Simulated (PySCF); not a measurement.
Gas-phase reaction: borazine = 3 B + 3 NH2

Method: PySCF energies plus ideal-gas RRHO corrections (1 bar). † marks an energy on the PBE0/def2-TZVP geometry and frequencies; other levels use their own. 6-31G* has spherical d functions here. Open shells (unrestricted): B (multiplicity 2), NH2 (multiplicity 2); the rest are closed-shell singlets. Spin-orbit splitting is ignored; it lowers the true energy and changes the entropy of B. B3LYP is the form with VWN-RPA correlation.

PBE/def2-SVP gives ΔH°(298 K) = 2945 kJ.

Task: What do B3LYP/def2-TZVP†, B3LYP/6-31G*, HF/def2-TZVP† give?

Result: B3LYP/def2-TZVP†: 2742 kJ; B3LYP/6-31G*: 2802 kJ; HF/def2-TZVP†: 2275 kJ. For scale, ΔH°(298 K) is 2945 kJ at this level, 2819 kJ at ωB97M-V/def2-TZVP†, and runs from 2275 to 3719 kJ over the 18 levels computed († marks an energy on the PBE0/def2-TZVP geometry).
